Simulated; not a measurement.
## Several settings converged on the (100) slab of SiO2 (cut from a parent of space group no. 136; 12 atoms in the cell)

```
CELL_PARAMETERS angstrom
      4.19254     0.00000     0.00000
      0.00000     2.67801     0.00000
      0.00000     0.00000    21.91549
ATOMIC_POSITIONS crystal
  Si 0.00000 0.00000 0.45217
  Si 0.50000 0.50000 0.35652
  O  0.30600 0.00000 0.31941
  O  0.19400 0.50000 0.41506
  O  0.80600 0.50000 0.48928
  O  0.69400 0.00000 0.39364
  Si 0.00000 0.00000 0.64348
  Si 0.50000 0.50000 0.54783
  O  0.30600 0.00000 0.51071
  O  0.19400 0.50000 0.60637
  O  0.80600 0.50000 0.68059
  O  0.69400 0.00000 0.58494
```

Base method: PBE (plane waves, PAW).

Base settings: basis.ecutwfc = 30.9 Ry; kpoints.mp_grid.grid = 5 8 1; hamiltonian.xc = pbe; hamiltonian.pseudopotentials = {kind: paw} (the program's default PAW files); scf.occupations.method = fermi_dirac; scf.occupations.width = 0.0015 Ry.

The count of work is k-points × plane waves × bands × iterations; it is no time. 

**The k-point mesh**

Only quantities that move along the ladder and can be compared are tabulated.

```csv
kpoints.mp_grid.grid,free energy less the last step's (meV/atom),largest difference of a force vector from the last step's (eV/Å),gap on the mesh (eV),count of work / last
2 2 1,159.04,0.570,3.417,0.048
2 3 1,19.84,0.096,3.438,0.042
3 4 1,3.45,0.030,3.443,0.062
3 5 1,0.71,0.007,3.443,0.062
4 6 1,0.15,0.003,3.444,0.12
4 7 1,0.08,0.001,3.444,0.12
5 8 1,0.03,0.000,3.444,0.16
6 9 1,-0.01,0.000,3.444,0.21
7 10 1,0.01,0.000,3.444,0.25
8 12 1,0.01,0.000,3.444,0.36
9 14 1,-0.01,0.000,3.444,0.42
11 17 1,0.00,0.000,3.444,0.56
13 20 1,0.01,0.000,3.444,0.80
15 23 1,0.00,0.000,3.444,1.0
```

Coarsest kpoints.mp_grid.grid that holds the forces within 0.02 eV/Å of the last step, with all finer ones: 3 5 1, at 0.062 of the last step's count of work; the step before is off by 0.030 eV/Å.

Coarsest kpoints.mp_grid.grid that holds the free energy within 2 meV/atom of the last step, with all finer ones: 3 5 1, at 0.062 of the last step's count of work; the step before is off by 3.4 meV/atom.

**The depth of the slab**

On a (100) slab of SiO2 (cut from a parent of space group no. 136; 6 atoms in the cell), and deeper slabs.

Surface energy = (E_slab − N e_bulk)/2A, with e_bulk from the bulk crystal on its finest mesh (468 k-points); errors per atom of slab and bulk, whose meshes differ, grow with N. The bulk cell stands at 7.1 GPa at this level, so the slab is strained in the plane.

The mesh stays at the base's, so the ladder's end is converged at best in this setting alone.

Only quantities that move along the ladder and can be compared are tabulated.

| atoms | unrelaxed surface energy (J/m²) | gap on the mesh (eV) | count of work / last |
|---|---|---|---|
| 6 | 1.873 | 3.353 | 0.067 |
| 12 | 1.913 | 3.444 | 0.17 |
| 18 | 1.914 | 3.461 | 0.29 |
| 24 | 1.914 | 3.455 | 0.52 |
| 30 | 1.913 | 3.447 | 0.74 |
| 36 | 1.913 | 3.439 | 1.0 |

Smallest size that holds the unrelaxed surface energy within 0.01 J/m² of the last step, with all finer ones: 12, at 0.17 of the last step's count of work; the step before is off by 0.040 J/m².

Smallest size that holds the gap on the mesh within 0.05 eV of the last step, with all finer ones: 12, at 0.17 of the last step's count of work; the step before is off by 0.086 eV.

On the base run: the starting cell has typed, rounded lattice constants, without a prior relaxation at this level. The slab is cut from that crystal, and its faces are unrelaxed. Its lattice was rescaled by up to half a per cent. Spin polarisation is off, though cut faces can carry moments; a gap of a slab can lie between surface states. In the base run, forces exceed 1 eV/Å.

Keys are those of the program.
